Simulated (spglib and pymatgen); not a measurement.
```
CELL_PARAMETERS angstrom
      0.00000     5.73365     5.73365
      5.73365     0.00000     5.73365
      5.73365     5.73365     0.00000
ATOMIC_POSITIONS crystal
  Ta 0.19907 0.80093 0.80093
  Ta 0.80093 0.19907 0.19907
  Ta 0.80093 0.19907 0.80093
  Ta 0.19907 0.80093 0.19907
  Ta 0.80093 0.80093 0.19907
  Ta 0.19907 0.19907 0.80093
  Ni 0.61720 0.61720 0.14840
  Ni 0.38280 0.38280 0.85160
  Ni 0.38280 0.85160 0.38280
  Ni 0.61720 0.14840 0.61720
  Ni 0.61720 0.61720 0.61720
  Ni 0.38280 0.38280 0.38280
  Ni 0.85160 0.38280 0.38280
  Ni 0.14840 0.61720 0.61720
  Ni 0.16611 0.50167 0.16611
  Ni 0.83389 0.49833 0.83389
  Ni 0.83389 0.83389 0.83389
  Ni 0.16611 0.16611 0.16611
  Ni 0.50167 0.16611 0.16611
  Ni 0.49833 0.83389 0.83389
  Ni 0.83389 0.83389 0.49833
  Ni 0.16611 0.16611 0.50167
  Ge 0.50000 0.00000 0.50000
  Ge 0.00000 0.50000 0.50000
  Ge 0.00000 0.50000 0.00000
  Ge 0.50000 0.00000 0.00000
  Ge 0.50000 0.50000 0.00000
  Ge 0.00000 0.00000 0.50000
  Ge 0.50000 0.50000 0.50000
```

Problem. Give it as an XYZ file.

Solution. 
```xyz
29
Lattice="0.0000 5.7336 5.7336 5.7336 0.0000 5.7336 5.7336 5.7336 0.0000" Properties=species:S:1:pos:R:3 pbc="T T T"
Ta     9.1845     5.7336     5.7336
Ta     2.2828     5.7336     5.7336
Ta     5.7336     9.1845     5.7336
Ta     5.7336     2.2828     5.7336
Ta     5.7336     5.7336     9.1845
Ta     5.7336     5.7336     2.2828
Ni     4.3897     4.3897     7.0776
Ni     7.0776     7.0776     4.3897
Ni     7.0776     4.3897     7.0776
Ni     4.3897     7.0776     4.3897
Ni     7.0776     7.0776     7.0776
Ni     4.3897     4.3897     4.3897
Ni     4.3897     7.0776     7.0776
Ni     7.0776     4.3897     4.3897
Ni     3.8288     1.9048     3.8288
Ni     7.6385     9.5625     7.6385
Ni     9.5625     9.5625     9.5625
Ni     1.9048     1.9048     1.9048
Ni     1.9048     3.8288     3.8288
Ni     9.5625     7.6385     7.6385
Ni     7.6385     7.6385     9.5625
Ni     3.8288     3.8288     1.9048
Ge     2.8668     5.7336     2.8668
Ge     5.7336     2.8668     2.8668
Ge     2.8668     0.0000     2.8668
Ge     0.0000     2.8668     2.8668
Ge     2.8668     2.8668     5.7336
Ge     2.8668     2.8668     0.0000
Ge     5.7336     5.7336     5.7336
```

Coordinates from mp-582719 of the Materials Project (computed, not measured). By spglib and pymatgen, symprec 0.01 Å.
